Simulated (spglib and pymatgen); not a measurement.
# SmInIr in P-62m

Space group P-62m (No. 189); a = b = 7.518 Å, c = 4.043 Å, α = β = 90.00°, γ = 120.00°

| atom | site | symmetry | x | y | z |
|---|---|---|---|---|---|
| Sm | 3f | m2m | 0.0000 | 0.4087 | 0.0000 |
| In | 3g | m2m | 0.2521 | 0.2521 | 0.5000 |
| Ir | 1a | -62m | 0.0000 | 0.0000 | 0.0000 |
| Ir | 2d | -6.. | 0.3333 | 0.6667 | 0.5000 |

The cell is strained by -3 % along [001]; perpendicular directions and fractional coordinates are kept.

Question: What space group results, and how do the sites split?

Answer: Hexagonal, point group -6m2 (order 12, from 12), Pearson symbol hP9. Geometry alone; nothing is said of energy. Sites in one of the equivalent settings:

Space group P-62m (No. 189); a = b = 7.5184 Å, c = 3.9220 Å, α = β = 90.00°, γ = 120.00°

| atom | site | symmetry | x | y | z |
|---|---|---|---|---|---|
| Sm | 3f | m2m | 0.0000 | 0.4087 | 0.0000 |
| In | 3g | m2m | 0.2521 | 0.2521 | 0.5000 |
| Ir | 1a | -62m | 0.0000 | 0.0000 | 0.0000 |
| Ir | 2d | -6.. | 0.3333 | 0.6667 | 0.5000 |

Coordinates from mp-21379 of the Materials Project (computed, not measured). By spglib and pymatgen, symprec 0.01 Å.
